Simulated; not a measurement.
HNa, charge +1, doublet, geometry from GFN2-xTB (such geometries of metal compounds can be far from the true shape) (a state made from the parent by changing its charge; the spin is typed, not shown lowest). Base run: PBE0/6-31G*.

The input:
Input for the program:
```yaml
crystal:
  periodic: [false, false, false]
  atoms:
    - {symbol: Na, position_ang: [-0.00000000, -0.00000000, -0.20220570]}
    - {symbol: H, position_ang: [0.00000000, 0.00000000, 2.22426270]}
basis:
  gaussian:
    orbitals: 6-31G*
hamiltonian:
  xc: pbe0
total_charge: 1
magnetization: {spin_polarized: true, initial_magnetization: 1}
```

The base run was repeated with changes; each row names its change, and settings that it needs were set with it.

```json
[
 {"change": "base", "ΔE vs base (kcal/mol)": "0.000", "outcome": "converged"},
 {"change": "final_grid = 4, 8, 17", "ΔE vs base (kcal/mol)": "-0.001", "outcome": "converged"},
 {"change": "accuracy = high", "ΔE vs base (kcal/mol)": "0.000", "outcome": "converged"},
 {"change": "lower_state_search = full", "ΔE vs base (kcal/mol)": "0.000", "outcome": "converged"},
 {"change": "lower_state_search = off", "ΔE vs base (kcal/mol)": "0.000", "outcome": "converged"},
 {"change": "final_grid = 14, 28, 59", "ΔE vs base (kcal/mol)": "0.000", "outcome": "converged"},
 {"change": "fitting.mean_field = cc-pVTZ-JKFIT", "ΔE vs base (kcal/mol)": "-", "outcome": "input refused"},
 {"change": "point_charge = charge:-1.0 position_ang:1.9267, 2.4722, 3.8266", "ΔE vs base (kcal/mol)": "-66.5", "outcome": "converged"},
 {"change": "fitting.mean_field = def2-universal-JKFIT", "ΔE vs base (kcal/mol)": "-0.016", "outcome": "converged"},
 {"change": "lower_state_search = light", "ΔE vs base (kcal/mol)": "0.000", "outcome": "converged"},
 {"change": "final_grid = 6, 12, 29", "ΔE vs base (kcal/mol)": "0.000", "outcome": "converged"}
]
```

- fitting.mean_field = cc-pVTZ-JKFIT: ended with `Error: cc-pvtz-jkfit.bse: the basis set cc-pVTZ-JKFIT has no functions for Na`
